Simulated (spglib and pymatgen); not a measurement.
## TmCuSi: a form to analyse

The cell below is in an arbitrary setting: basis, origin, orientation and order of atoms are not standard.

```xyz
6
Lattice="-6.1277 3.5378 -7.3336 2.0426 3.5378 0.0000 -2.0426 3.5378 -7.3336" Properties=species:S:1:pos:R:3 pbc="T T T"
Cu    -5.3719     6.5086   -11.2907
Cu    -3.3293     5.3293    -7.6239
Si     0.7558     5.3293    -3.9571
Si    -1.2867     6.5086    -7.6239
Tm    -1.2867     4.1500    -5.7905
Tm    -3.3293     7.6878    -9.4573
```

Problem. Reduce this cell to its standard setting and name the space group.

Solution. Hexagonal, point group 6/mmm, Pearson symbol hP6; the primitive cell holds 6 atoms. Sites, in one of the equivalent choices of origin:

Space group P6₃/mmc (No. 194); a = b = 4.0852 Å, c = 7.3336 Å, α = β = 90.00°, γ = 120.00°

```json
[
 {"atom": "Tm", "site": "2a", "symmetry": "-3m.", "x": "0.0000", "y": "0.0000", "z": "0.0000"},
 {"atom": "Si", "site": "2d", "symmetry": "-6m2", "x": "0.6667", "y": "0.3333", "z": "0.2500"},
 {"atom": "Cu", "site": "2c", "symmetry": "-6m2", "x": "0.3333", "y": "0.6667", "z": "0.2500"}
]
```

The structure is the DFT-relaxed one (GGA, GGA+U or r2SCAN) of Materials Project entry mp-8123. Analysis: spglib and pymatgen, 0.01 Å.
